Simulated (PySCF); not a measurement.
Gas-phase reaction: 2 B(OH)3 + 4 B = 3 B2O + 3 H2O

Energies from PySCF (xtb for GFN2), thermal terms from the rigid-rotor harmonic-oscillator model, ideal gas at 1 bar. S°(298 K) at PBE0/def2-TZVP differs from the NASA 1993 table for B2O (+19 J/mol/K); whether the harmonic model or the table's entry is off was not settled. † marks an energy on the PBE0/def2-TZVP geometry and frequencies; other levels use their own. MP2 freezes the core. 6-31G* has spherical d functions here. Open shells (unrestricted): B (multiplicity 2, electronic degeneracy 6); the rest are closed-shell singlets. GFN2 has no spin-polarisation term. Spin-orbit splitting is ignored; it lowers the true energy and changes the entropy of B. B3LYP is the form with VWN-RPA correlation. MP2 isn't extrapolated to the basis-set limit; its ΔH°(298 K) is -370.5 kJ in def2-SVP and -421.8 kJ in def2-TZVPP. The harmonic model lacks anharmonicity and excited electronic states, which grow with temperature; levels with a mode under 35 cm⁻¹ are left out. Strong static correlation: B2O. Internal rotation in B(OH)3 is treated as a harmonic vibration of one conformer, which makes the entropy rough. Soft modes under 120 cm⁻¹ make the harmonic entropy rough for B2O.

```tsv
level	ΔE electronic, kJ	ΔH°(298 K), kJ	ΔS°(298 K), J/K	ΔG°(1600 K), kJ
B3LYP/6-31G*	-391	-416	114	-575
B3LYP/def2-TZVP†	-428	-454	152	-675
GFN2-xTB	-1195	-1205	85	-1304
MP2/def2-SVP†	-345	-371	152	-591
PBE0/def2-SVP†	-337	-362	152	-583
r2SCAN/def2-TZVP†	-363	-388	152	-609
ωB97X-V/def2-TZVP†	-410	-436	152	-657
```
ΔH° is lowest at GFN2-xTB and highest at PBE0/def2-SVP†. No reference value is set beside these.
